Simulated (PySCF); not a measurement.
Gas-phase reaction: 3 (CH3)2Si → H3SiCCH + CH3SiH + (CH3)3SiH

Method: PySCF energies plus ideal-gas RRHO corrections (1 bar). † marks an energy on the PBE0/def2-TZVP geometry and frequencies; other levels use their own. MP2 freezes the core. 6-31G* has spherical d functions here. All species are closed-shell singlets. B3LYP is the form with VWN-RPA correlation. (CH3)2Si, CH3SiH: computed as isolated molecules; such fragments, hydroxides, amides, oligomers or adducts are transient or little studied in the gas. MP2 isn't extrapolated to the basis-set limit.

B3LYP/6-31G* gives ΔH°(298 K) = -119 kJ.

### Question
What do r2SCAN/def2-TZVP†, MP2/def2-SVP†, M06-2X/def2-TZVP† give?

### Answer
r2SCAN/def2-TZVP†: -147 kJ; MP2/def2-SVP†: -163 kJ; M06-2X/def2-TZVP†: -122 kJ. For scale, ΔH°(298 K) is -119 kJ at this level, -126 kJ at ωB97M-V/def2-TZVP†, and runs from -183 to -96 kJ over the 18 levels computed († marks an energy on the PBE0/def2-TZVP geometry).
